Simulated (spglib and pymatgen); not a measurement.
**KRb2ZrOF5 structure problem**

```
CELL_PARAMETERS angstrom
     -3.28493     3.28493     4.69121
      3.28493    -3.28493     4.69121
      3.28493     3.28493    -4.69121
ATOMIC_POSITIONS crystal
  K  0.49824 0.49824 0.00000
  Rb 0.75339 0.25339 0.50000
  Rb 0.25339 0.75339 0.50000
  Zr 0.01845 0.01845 0.00000
  O  0.21958 0.21958 0.00000
  F  0.21861 0.77031 0.00000
  F  0.77031 0.77031 0.55171
  F  0.77031 0.21861 0.00000
  F  0.21861 0.21861 0.44829
  F  0.77910 0.77910 0.00000
```

**Question.** Compute the reciprocal basis b1, b2, b3 (a_i·b_j = 2π δ_ij).

**Answer.** rows in 1/Å:
```
0.0000  0.9564  0.6697
0.9564  0.0000  0.6697
0.9564  0.9564  0.0000
```

Zone volume 1.225 Å⁻³.

**Question.** Reduce the Γ-centred 10×10×10 Monkhorst–Pack mesh by symmetry and time reversal: how many points are left?

**Answer.** 102 of 1000.

The structure is the DFT-relaxed one (GGA, GGA+U or r2SCAN) of Materials Project entry mp-39542. By spglib and pymatgen, symprec 0.01 Å.
